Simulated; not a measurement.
## Ba3MgTa2O9: spectral function in the small cell's zone

Aim: the bands of Ba3MgTa2O9 unfolded onto the small cell's zone, to see what the superstructure does to them. Spin–orbit coupling is left out of the bands unless a step names it.

Main program and level: unnamed code; DFT, r2SCAN, plane-wave PAW, default files, scalar-relativistic, in the first sound run; inputs show where later runs differ.

**1. The starting structure**

It takes space group P-3m1 (No. 164, trigonal). The conventional cell has a = 5.774 Å, b = 5.774 Å, c = 7.094 Å, α = 90.00°, β = 90.00°, γ = 120.00°. Nearest to Ta lie 6 O at 1.93 to 2.09 Å. Nearest to Ba lie 12 O at 2.87 to 2.89 Å. Nearest to Ba lie 12 O at 2.89 to 2.91 Å. Mg has 6 O at 2.11 Å nearest. O has 1 Ta at 1.93 Å and 1 Mg at 2.11 Å and 4 Ba at 2.87 to 2.91 Å nearest. O has 2 Ta at 2.09 Å and 4 Ba at 2.89 to 2.90 Å nearest. Farther neighbours and most contacts between anions are not listed.

**2. Effective bands**

The supercell folds the bands of 3 small cells together. Projecting each state on the small cell's wave vectors undoes that and gives the initial-state part of what angle-resolved photoemission maps, without matrix elements.

input.yaml

```yaml
crystal:
  lattice:
    - [5.77385, 0.0, 0.0]
    - [-2.886925, 5.0003007776, 0.0]
    - [0.0, 0.0, 7.09376]
  atoms:
    - { symbol: Ta, position: [0.6666666667, 0.3333333333, 0.8224], spin: 0.6 }
    - { symbol: Ta, position: [0.3333333333, 0.6666666667, 0.1776], spin: -0.6 }
    - { symbol: Ba, position: [0.0, 0.0, 0.0] }
    - { symbol: Ba, position: [0.6666666667, 0.3333333333, 0.335] }
    - { symbol: Ba, position: [0.3333333333, 0.6666666667, 0.665] }
    - { symbol: Mg, position: [0.0, 0.0, 0.5] }
    - { symbol: O, position: [0.82918, 0.17082, 0.67485] }
    - { symbol: O, position: [0.82918, 0.65836, 0.67485] }
    - { symbol: O, position: [0.34164, 0.17082, 0.67485] }
    - { symbol: O, position: [0.17082, 0.82918, 0.32515] }
    - { symbol: O, position: [0.65836, 0.82918, 0.32515] }
    - { symbol: O, position: [0.17082, 0.34164, 0.32515] }
    - { symbol: O, position: [0.5, 0.5, 0.0] }
    - { symbol: O, position: [0.0, 0.5, 0.0] }
    - { symbol: O, position: [0.5, 0.0, 0.0] }
magnetization:
  spin_polarized: true
kpoints:
  mp_grid: { grid: [6, 6, 4] }
  band_path:
    path:
      - [[0.0, 0.0, 0.0], [0.5, 0.0, 0.0], [0.333333, 0.333333, 0.0], [0.0, 0.0, 0.0], [0.0, 0.0, 0.5], [0.5, 0.0, 0.5], [0.333333, 0.333333, 0.5], [0.0, 0.0, 0.5]]
      - [[0.5, 0.0, 0.5], [0.5, 0.0, 0.0]]
      - [[0.333333, 0.333333, 0.5], [0.333333, 0.333333, 0.0]]
    npoints: 5
scf:
  occupations: { method: fermi_dirac, width: 0.02 }
  n_extra_bands: 13
hamiltonian:
  xc: r2scan
  pseudopotentials: { kind: paw }
output:
  forces: true
  stress: true
  dos:
    projected: true
    de: 0.05
    e_range: [-30, 12]
    nscf_kmesh: { grid: [6, 6, 6] }
  fatbands: true
  eigenstates:
    kpoints:
      - [0.0, 0.0, 0.0]
      - [0.00013088, 0.062369, -0.06263075]
      - [0.00026175, 0.124738, -0.1252615]
      - [0.00039262, 0.187107, -0.18789225]
      - [0.0005235, 0.249476, -0.250523]
      - [0.00065438, 0.311845, -0.31315375]
      # [... 46 more points ...]
      - [0.3749985, -0.3760485, 0.1260515]
      - [0.43749825, -0.43854825, 0.06355175]
    e_range: [-7.0, 6.0]
    unfold: { supercell_matrix: [[1, 0, -1], [0, 1, 1], [1, -1, 1]] }
```

The run is started by

```bash
$ dft run input.yaml --threads 4 --pin off --max-ram 10240MiB --backend cpu --events-out ev --progress --plain --runs-dir out
```

Numbers of over 12 decimals in the logs are rounded to 6 here.

Log:

```text
scf.n_extra_bands = 13 over 60 filled bands (N_el = 120.0): the run solves 73 bands
Engine: dft, x86_64-unknown-linux-gnu
Pseudopotentials: kind: paw
Pseudopotential: Ta, paw, valence charge 13, recommended cutoff 500 eV (meta_gga), Ta.paw
Pseudopotential: Ba, paw, valence charge 10, recommended cutoff 500 eV (meta_gga), Ba.paw
Pseudopotential: Mg, paw, valence charge 10, recommended cutoff 500 eV (meta_gga), Mg.paw
Pseudopotential: O, paw, valence charge 6, recommended cutoff 500 eV (meta_gga), O.paw
Functional definition: r2SCAN
  parameter k0 = 0.174
  parameter k1 = 0.065
  parameter a1 = 4.9479
  exchange = r2scan_x(k0 = k0, k1 = k1, a1 = a1)
  correlation = r2scan_c
Crystal: 15 atoms, lattice volume = 204.804 Å³
Basis set: ecut = 500 eV, 5185 PW (Γ), exchange–correlation on 180×180×216 points (64 copies of the dense FFT grid, shifted against one another)
Bands: 73, of which v1, the nominal top of the filled ones, is band 60 counted from 1 (59 counted from 0)
Symmetry: 6 space group operations
Space group: P3m1 (ITA 156), of the structure as read, at distance tolerance 5.9e-5 Å
Magnetic group: BNS 164.87 (UNI 1317), of the structure as read, at distance tolerance 5.9e-5 Å
k-points: 24 of 144 (time reversal used)
Non-local potential: Ta, projectors of the file, l = 0: 3, l = 1: 2, l = 2: 2, l = 3: 1
Non-local potential: Ba, projectors of the file, l = 0: 3, l = 1: 2, l = 2: 2, l = 3: 2
Non-local potential: Mg, projectors of the file, l = 0: 3, l = 1: 2, l = 2: 1
Non-local potential: O, projectors of the file, l = 0: 2, l = 1: 2, l = 2: 1
PAW form: soft (Blöchl's): semilocal exchange-correlation on the pseudo side does not see the compensation charge
PAW frozen core: Ta, regenerated for the run's functional (the file was generated under x = pbe(κ = 0.804, μ = 0.219515), c = pbe(β = 0.066725))
PAW frozen core: Ba, regenerated for the run's functional (the file was generated under x = pbe(κ = 0.804, μ = 0.219515), c = pbe(β = 0.066725))
PAW frozen core: Mg, regenerated for the run's functional (the file was generated under x = pbe(κ = 0.804, μ = 0.219515), c = pbe(β = 0.066725))
PAW frozen core: O, regenerated for the run's functional (the file was generated under x = pbe(κ = 0.804, μ = 0.219515), c = pbe(β = 0.066725))
PAW one-centre angular grid: Ta, 590 points (default); XC on 160 Gauss nodes
PAW one-centre angular grid: Ba, 302 points (default); XC on 160 Gauss nodes
PAW one-centre angular grid: Mg, 302 points (default); XC on 224 Gauss nodes
PAW one-centre angular grid: O, 302 points (default); XC on 160 Gauss nodes
Initial density: superposition of atomic densities (chi_scale 0.1, normalization cell, long waves kept (reshape's long-wave potential 0.02 eV rms))
Starting moments: Σ|m| = 1.2 μB on 2 of 15 sites
Starting magnetic order: antiferromagnet; an inversion exchanges its spin sublattices: spin-degenerate at every k-point
Initial wavefunctions: pseudopotential atomic-orbital guess
Functional: x = r2scan, c = r2scan; τ floored in thin density (d = 2e-4 eV/Å³)
SCF iter   1: F=—  HF=-44851.135914 eV  |F-HF|=—  |Δ(HF+E_count)|=         —  Δρ=2.67e-2 (↑2.67e-2 ↓2.67e-2)  dr2=5.16e0  dr2_τ=1.54e-1  dr2_m=6.94e-2  M=0.000 μB ∫|m|=0.395 μB  β_m=0.30  ethr=3.10e-3  ⟨swp⟩=8.1  Hψ=15158  notcnv=0  defer=24
Mixer restart at iter 1: flushing history
preconditioner: auto → Resta (q_TF=auto, 2.496 Å⁻¹)  ε∞=4.4  [insulator: Δε(μ)=3.832 eV  Ē_g=13.310 eV  σ=0.020 eV  W_gap=1.00  n_scr=52 (ndim 8)  ℏωp=24.6 eV  f_vac=0.000  D(μ)=0.00/eV (n_scr^D=0)  ε∞_Penn≈4.4]
spin=Collinear: Resta preconditioning applied to the charge; magnetization (m = ρ↑ − ρ↓) channel mixes plain (no charge-response kernel on spin).
SCF iter   2: F=—  HF=-44851.812367 eV  |F-HF|=—  |Δ(HF+E_count)|=   6.76e-1  Δρ=1.95e-2 (↑1.95e-2 ↓1.95e-2)  dr2=2.79e0  dr2_τ=3.13e-2  dr2_m=3.71e-2  M=0.000 μB ∫|m|=0.352 μB  β_m=0.30  ethr=3.10e-3  ⟨swp⟩=3.0  Hψ=4651  notcnv=0  defer=302  κ⁻¹=1.0e0(r=1)
SCF iter   3: F=—  HF=-44851.860152 eV  |F-HF|=—  |Δ(HF+E_count)|=   4.78e-2  Δρ=7.99e-3 (↑7.99e-3 ↓7.99e-3)  dr2=4.52e-1  dr2_τ=8.66e-3  dr2_m=5.64e-3  M=0.000 μB ∫|m|=0.201 μB  β_m=0.30  ethr=2.32e-3  ⟨swp⟩=3.3  Hψ=5438  notcnv=0  defer=302  κ⁻¹=1.3e-1(r=2)
SCF iter   4: F=—  HF=-44851.897422 eV  |F-HF|=—  |Δ(HF+E_count)|=   3.73e-2  Δρ=3.02e-3 (↑3.02e-3 ↓3.02e-3)  dr2=6.56e-2  dr2_τ=1.04e-3  dr2_m=1.15e-3  M=0.000 μB ∫|m|=0.090 μB  β_m=0.30  ethr=3.77e-4  ⟨swp⟩=3.1  Hψ=6473  notcnv=0  defer=312  κ⁻¹=6.5e-3(r=3)
SCF iter   5: F=—  HF=-44851.925158 eV  |F-HF|=—  |Δ(HF+E_count)|=         —  Δρ=1.22e-3 (↑1.22e-3 ↓1.22e-3)  dr2=1.05e-2  dr2_τ=1.99e-4  dr2_m=3.89e-4  M=0.000 μB ∫|m|=0.041 μB  β_m=0.30  ethr=5.47e-5  ⟨swp⟩=3.0  Hψ=6852  notcnv=0  defer=312
Mixer restart at iter 5: flushing history
SCF iter   6: F=—  HF=-44851.926576 eV  |F-HF|=—  |Δ(HF+E_count)|=   1.42e-3  Δρ=8.93e-4 (↑8.93e-4 ↓8.93e-4)  dr2=5.91e-3  dr2_τ=8.71e-5  dr2_m=2.53e-4  M=0.000 μB ∫|m|=0.033 μB  β_m=0.30  ethr=8.76e-6  ⟨swp⟩=1.0  Hψ=3504  notcnv=0  defer=312  κ⁻¹=1.0e0(r=1)
SCF iter   7: F=—  HF=-44851.928067 eV  |F-HF|=—  |Δ(HF+E_count)|=   1.49e-3  Δρ=3.32e-4 (↑3.32e-4 ↓3.32e-4)  dr2=7.88e-4  dr2_τ=1.22e-5  dr2_m=4.83e-5  M=0.000 μB ∫|m|=0.015 μB  β_m=0.30  ethr=4.93e-6  ⟨swp⟩=2.0  Hψ=5112  notcnv=0  defer=312  κ⁻¹=3.4e-2(r=2)
SCF iter   8: F=—  HF=-44851.928223 eV  |F-HF|=—  |Δ(HF+E_count)|=   1.56e-4  Δρ=1.25e-4 (↑1.25e-4 ↓1.25e-4)  dr2=9.40e-5  dr2_τ=1.90e-6  dr2_m=7.19e-6  M=0.000 μB ∫|m|=0.006 μB  β_m=0.30  ethr=6.57e-7  ⟨swp⟩=2.0  Hψ=5798  notcnv=0  defer=312  κ⁻¹=3.5e-3(r=3)
SCF iter   9: F=—  HF=-44851.928270 eV  |F-HF|=—  |Δ(HF+E_count)|=   4.71e-5  Δρ=7.90e-5 (↑7.90e-5 ↓7.90e-5)  dr2=3.93e-5  dr2_τ=6.84e-7  dr2_m=3.18e-6  M=0.000 μB ∫|m|=0.004 μB  β_m=0.30  ethr=7.84e-8  ⟨swp⟩=2.7  Hψ=5949  notcnv=0  defer=312  κ⁻¹=2.2e-3(r=4)
SCF iter  10: F=—  HF=-44851.928291 eV  |F-HF|=—  |Δ(HF+E_count)|=   2.03e-5  Δρ=2.16e-5 (↑2.16e-5 ↓2.16e-5)  dr2=1.46e-6  dr2_τ=5.47e-8  dr2_m=3.01e-7  M=0.000 μB ∫|m|=0.001 μB  β_m=0.30  ethr=3.27e-8  ⟨swp⟩=2.0  Hψ=6338  notcnv=0  defer=312  κ⁻¹=1.9e-4(r=5)
SCF iter  11: F=—  HF=-44851.928292 eV  |F-HF|=—  |Δ(HF+E_count)|=   1.08e-6  Δρ=1.51e-5 (↑1.51e-5 ↓1.51e-5)  dr2=7.06e-7  dr2_τ=2.14e-8  dr2_m=1.45e-7  M=0.000 μB ∫|m|=0.001 μB  β_m=0.30  ethr=1.22e-9  ⟨swp⟩=2.0  Hψ=6374  notcnv=0  defer=312  κ⁻¹=3.4e-5(r=6)
SCF iter  12: F=—  HF=-44851.928293 eV  |F-HF|=—  |Δ(HF+E_count)|=   1.32e-6  Δρ=4.54e-6 (↑4.54e-6 ↓4.53e-6)  dr2=4.41e-8  dr2_τ=1.97e-9  dr2_m=2.04e-8  M=0.000 μB ∫|m|=0.000 μB  β_m=0.30  ethr=5.88e-10  ⟨swp⟩=2.0  Hψ=6384  notcnv=0  defer=312  κ⁻¹=1.5e-6(r=7)
SCF iter  13: F=—  HF=-44851.928293 eV  |F-HF|=—  |Δ(HF+E_count)|=   1.90e-8  Δρ=2.64e-6 (↑2.64e-6 ↓2.64e-6)  dr2=1.67e-8  dr2_τ=5.46e-10  dr2_m=7.41e-9  M=0.000 μB ∫|m|=0.000 μB  β_m=0.30  ethr=3.67e-11  ⟨swp⟩=2.0  Hψ=6384  notcnv=0  defer=312  κ⁻¹=8.5e-7(r=8)
SCF iter  14: F=—  HF=-44851.928293 eV  |F-HF|=—  |Δ(HF+E_count)|=   5.23e-9  Δρ=7.16e-7 (↑7.13e-7 ↓7.16e-7)  dr2=7.80e-10  dr2_τ=4.50e-11  dr2_m=5.55e-10  M=0.000 μB ∫|m|=0.000 μB  β_m=0.30  ethr=1.39e-11  ⟨swp⟩=2.0  Hψ=6384  notcnv=0  defer=312  κ⁻¹=2.9e-7(r=8)
SCF iter  15: F=—  HF=-44851.928293 eV  |F-HF|=—  |Δ(HF+E_count)|=   2.54e-9  Δρ=4.52e-7 (↑4.51e-7 ↓4.52e-7)  dr2=8.00e-10  dr2_τ=2.43e-11  dr2_m=1.62e-10  M=0.000 μB ∫|m|=0.000 μB  β_m=0.30  ethr=1.00e-12  ⟨swp⟩=13.3  Hψ=18389  notcnv=0  κ⁻¹=1.6e-7(r=8)
SCF iter  16: F=-44851.928293 eV  HF=-44851.928293 eV  |F-HF|=2.91e-11  |Δ(HF+E_count)|=  3.64e-11  Δρ=1.41e-7 (↑1.41e-7 ↓1.40e-7)  dr2=3.99e-11  dr2_τ=1.98e-12  dr2_m=2.03e-11  M=0.000 μB ∫|m|=0.000 μB  ethr=1.00e-12  ⟨swp⟩=3.0  Hψ=6706  notcnv=0
SCF 1 converged in 16 iterations: F = -44851.928293 eV  dr2 = 3.99e-11
  greatest PAW one-centre occupation: 1.000 electrons in one spin orbital (limit 2), on the Mg atom at site 5 (counted from 0), in its partial waves of l = 0
WARN: the starting moments were not kept: the SCF closed with an absolute magnetisation of 1.0e-5 μB, where they sum to 1.2 μB in size (2 sites). That is at most 0.1 of that sum. Measured as dr2_m measures the in/out step, that magnetisation stands 1.2e-11 eV from none, at or under the dr2_threshold of 1.0e-7 eV: it is no larger than a step whose dr2_m would equal this threshold. The system may hold no moment; this S [...]
NSCF: frozen V_eff on 48 k-points
NSCF: frozen V_eff on 34 k-points
[...]
SCF converged after 16 iterations
Magnetization: 0.0000 μB (60.0000 up, 60.0000 down)
Absolute magnetization: 0.0000 μB (∫|ρ↑−ρ↓|, with the PAW one-centre terms)
Spin contamination: 0.0000 ħ² per cell (⟨S²⟩ above its minimum at these occupations)
Per-site moments (μB) at R_I (Å): [(3.5312941106496295e-7, 0.797409), (-3.5321256881154086e-7, 0.797409), (4.9504562437244656e-12, 1.183983), (-3.3259636435825574e-8, 1.191329), (3.315052665367758e-8, 1.191329), (-2.4989350393877467e-11, 0.870830), (-8.535950440948578e-7, 0.797409), (-8.535950442445175e-7, 0.797409), (-8.535950441472249e-7, 0.797409), (8.53808301707384e-7, 0.797409), (8.538083017522596e-7, 0.797409), (8.538083016660711e-7, 0.797409), (-1.344122316366081e-10, 0.861852), (-1.344121572490088e-10, 0.861852), (-1.344122135791274e-10, 0.861852)]
Free energy (F): -44851.928293 eV
Harris-Foulkes:  -44851.928293 eV  (|F-HF|=2.91e-11)
Internal energy: -44851.928293 eV  (E = F + TS)
E sigma→0 (E₀):  -44851.928293 eV
Fermi energy:    11.597680 eV
--- Per-component energies (eV) ---
  E_band       = -684.108972
  E_kinetic    = 2910.963233
  E_local      = -6780.906740  (includes V_loc(G=0)·N_el)
  E_nonlocal   = 717.095168
  E_hartree    = 2487.309929
  E_xc         = -1579.176090
  E_vxc        = -1891.736665  (∫ρ·V_xc dr)
  E_paw        = -34336.508470  (= ΣΔE_a)
  E_vpaw       = -721.886090  (= ΣTr[D̂ρ^β])
  E_aug_tail   = 0.009417  (compensation charges beyond the density's cutoff)
  E_vtau       = 107.733014  (kinetic-family band-sum trace: ∫τ·v_τ [+ j·A + Jᵃ·Aᵃ] dr)
  E_ewald      = -8269.099751
  E_core_change = -1.614989  (= ΣΔE_core)
  E_smearing   = -0.000000  (= −TS)
  E_closure    = 0.000000  (closes the sum)
  Σ components = -44851.928293   (vs F -44851.928293, Δ=0.00e0)
--- Forces (eV/Å), atoms counted from 1 ---
  atom   1  Ta    -0.00000000    -0.00000000    -0.17502417
  atom   2  Ta     0.00000000     0.00000000     0.17502419
  atom   3  Ba    -0.00000000    -0.00000000    -0.00000002
  atom   4  Ba     0.00000000     0.00000000     0.06590131
  atom   5  Ba    -0.00000000    -0.00000000    -0.06590129
  atom   6  Mg     0.00000000     0.00000000     0.00000004
  atom   7  O     -0.23492293     0.13563281     0.11871874
  atom   8  O     -0.00000000    -0.27126563     0.11871874
  atom   9  O      0.23492293     0.13563281     0.11871874
  atom  10  O      0.23492293    -0.13563282    -0.11871876
  atom  11  O     -0.23492293    -0.13563282    -0.11871876
  atom  12  O      0.00000000     0.27126564    -0.11871876
  atom  13  O      0.00000001    -0.00000001    -0.00000001
  atom  14  O     -0.00000001    -0.00000001    -0.00000001
  atom  15  O     -0.00000000     0.00000002    -0.00000001
  max |Σ_I F_I| component: 2.61e-8 eV/Å
--- Stress (GPa, compression-positive) ---
       -0.094465       0.000000       0.000000
       -0.000000      -0.094465       0.000000
        0.000000       0.000000       0.102283
  P = ⅓ Tr σ = -0.0289 GPa (-0.289 kbar)
--- Band table (eV; the first three rows and the last of 48) ---
  k-point 0 ↑: bands = [... 56 lower, 9.3458, 9.4176, 9.4853, 9.4853, 13.4981, 13.6513, 13.6513, 15.1980, ... 9 higher]
  k-point 1 ↑: bands = [... 56 lower, 9.3141, 9.5318, 9.5318, 9.5854, 13.6690, 13.8193, 13.8193, 15.3081, ... 9 higher]
  k-point 2 ↑: bands = [... 56 lower, 9.2681, 9.6607, 9.6607, 9.6610, 13.8795, 13.9763, 13.9763, 15.1796, ... 9 higher]
  k-point 23 ↓: bands = [... 56 lower, 8.9770, 9.0327, 9.0327, 9.0401, 14.4528, 14.4528, 14.4635, 15.3405, ... 9 higher]
```

The job ended after 3.4 min (4 threads of AMD EPYC 9R14 (Zen 4), shared host; peak memory 1.9 GiB; 13 min of CPU time).

Numbers from this step:

```yaml
free_energy: -44851.9283 eV
fermi_energy: 11.60 eV
symmetry_operations: 6
pressure: -0.02888 GPa
gap_on_the_k_mesh: 3.837 eV
zero_of_energy: valence-band maximum
share_of_occupied_states_in_no_projected_shell: 0.0115 of the occupied states in the window
gap_on_the_path: 3.837 eV
least_direct_gap_on_the_path: 4.013 eV
valence_top_on_path: 0 eV
```

A(k,E), total, spin up over k along the path and E. Zero: valence-band maximum.

Ten even steps from '_' (0.0 eV⁻¹) to '@' (5.1 eV⁻¹), each cell a mean:
```
::__..--..__________..::__::____::__::####..______++**::..__
____==________________--______==____________________________
__==____________________==__--::__________......______....__
**::__--==----++++++::__..++--__..==++====--::::--====----++
____--..____....__..==--______..==__________________________
__--..__..::..________--==__::++..__________......__________
**::......______________..++--______________________________
____________________________________________________________
____________________________________________________________
____________________________________________________________
____________________________________________________________
____________________________________________________________
____________________________________________________________
##--..______..::--::....--**++::__..##%%%%++..____**%%++::::
--**++****++--..::::--++++--==++%%%%::____--##**++::__==**--
@@@@##----++%%##++####%%@@@@%%**::..________::====..____::==
..::==****++----==--====--..--**--..__....__..==++::....::==
@@##@@%%##==::..__..--++++@@**--====--::--++==--++==::::::..
__....::==++====------==--__::++++==******====++**++**++====
__________..--......::..______..::::..____--==::____..--::..
____..______..--++--::..________::--::==--......__::--::====
______..::..----::--::__________..::==....==::..::..::::....
```
Columns: k along the path (Å⁻¹) from 0 to 5.81 (not evenly spaced); rows upwards: E (eV) from -4.76 to 7.41.

(Continued in part 2 of 3.)

[Logs are printed without paths, hosts, clocks, repeated set-up lines and the standing remarks that a program may print on its own settings, such as how far it seeks lower states.]

[Hosts, paths, dates, database ids (printed as entryN), source tags and the programs' standing remarks are cut or masked in the printed files.]

[Maps of the electrostatic potential energy from the program leave out the sawtooth potential of an applied field or a dipole correction, so their vacuum need not be flat; work functions include it.]
